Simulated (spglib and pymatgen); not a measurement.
**K₂Nb₄Fe₂O₁₃ in C2/m**

Space group C2/m (No. 12); a = 16.393 Å, b = 3.961 Å, c = 9.636 Å, α = γ = 90.00°, β = 100.26°

```
atom  site  symmetry       x       y       z
----  ----  --------  ------  ------  ------
K       4i         m  0.0512  0.5000  0.2507
Nb      4i         m  0.3361  0.5000  0.0639
Nb      4i         m  0.1191  0.0000  0.5847
Fe      4i         m  0.2369  0.0000  0.2750
O       4i         m  0.3755  0.0000  0.3865
O       2c       2/m  0.5000  0.5000  0.5000
O       4i         m  0.3001  0.0000  0.0617
O       4i         m  0.1637  0.0000  0.4225
O       4i         m  0.0680  0.0000  0.8031
O       4i         m  0.2229  0.0000  0.7430
O       4i         m  0.1307  0.0000  0.1098
```

Problem. How many optical modes are there at Γ, of which symmetry, and which show in IR and Raman spectra?

Solution. Point group 2/m, 21 atoms in the primitive cell, 63 modes. Γ = 20Ag + 10Bg + 11Au + 22Bu. Acoustic: Au + 2Bu. IR active: 10Au + 20Bu. Raman active: 20Ag + 10Bg. Silent: none. (Labels as in phonopy's character tables, standard setting.)

Coordinates from mp-17508 of the Materials Project (computed, not measured). Worked out with spglib and pymatgen to 0.01 Å.
